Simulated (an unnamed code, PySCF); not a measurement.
Complex: CH4 (SMILES C) (first 5 atoms) with C3H8O (SMILES CC(C)O); geometry from B3LYP-D3(BJ)/def2-TZVP.
(charge 0, multiplicity 1):
```xyz
17

C     -0.0238     0.0860     0.2567
H      0.5508     0.9970     0.4247
H     -0.0284    -0.5165     1.1637
H     -1.0466     0.3504    -0.0104
H      0.4270    -0.4768    -0.5603
C      1.2629     0.7306     4.1921
C      0.0025    -0.0862     4.4426
C     -1.2632     0.6722     4.0897
O     -0.0044    -1.2808     3.6500
H      1.2681     1.6346     4.8048
H      1.3236     1.0212     3.1418
H      2.1589     0.1561     4.4420
H     -0.0362    -0.3639     5.5049
H     -2.1399     0.0460     4.2560
H     -1.2464     0.9684     3.0394
H     -1.3548     1.5698     4.7033
H      0.8087    -1.7680     3.8213
```

Basis-set superposition error: the interaction energy with monomers in their own basis, and in the dimer's basis (counterpoise).

Run with the unnamed code with Gaussian orbitals; PySCF for 6-31G* rows, M06-2X.

| level | uncorrected (kcal/mol) | counterpoise (kcal/mol) | difference |
|---|---|---|---|
| HF/6-31G* | -0.26 | 0.59 | 0.85 |
| HF/aug-cc-pVDZ | 0.34 | 0.65 | 0.30 |
| HF/aug-cc-pVTZ | 0.61 | 0.66 | 0.05 |
| B3LYP/6-31G* | -1.22 | 0.26 | 1.48 |
| PBE0/def2-TZVPPD | -0.38 | -0.35 | 0.04 |
| M06-2X/def2-TZVPPD | -1.11 | -1.06 | 0.06 |
| CAM-B3LYP/def2-TZVPPD | -0.30 | -0.24 | 0.05 |
| MP2/6-31G* | -1.95 | -0.21 | 1.74 |
| MP2/aug-cc-pVDZ | -1.99 | -0.96 | 1.02 |
| SCS-MP2/aug-cc-pVDZ | -1.59 | -0.54 | 1.05 |

The error is largest for MP2/6-31G* (1.74 kcal/mol) and smallest for PBE0/def2-TZVPPD (0.04 kcal/mol).
